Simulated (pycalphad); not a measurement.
Computed with pycalphad from the COST 507 light-alloy database (1999), at 1 atm. The database dates from 1999; later assessments differ in places, in temperatures and in the compounds included. Amounts are mole fractions of atoms.

Question: Give the equilibrium state of Cu-90.3Y (at.%) at 607 °C.

Answer: HCP_A3, fraction 0.806, with >99.99 Y at.%; CUY, fraction 0.194, with 50.0 Y at.%.

Question: Give the equilibrium state of Cu-90.3Y (at.%) at 847 °C.

Answer: 
```
T = 1120.00 K, P = 101325 Pa, N = 1 mol of atoms
G = -70888 J/mol, H = 22440 J/mol, S = 83.33 J/(mol K)  (SER reference)
chemical potentials (J/mol): Cu -95662, Y -68227
phase             fraction      x(Cu)       x(Y)
HCP_A3              0.7192   7.18e-07     1.0000
LIQUID              0.2808     0.3455     0.6545
```

Database names, with the compositions (at.%) that they take in these runs: CUY: Cu 50 Y 50. HCP_A3 is hcp.
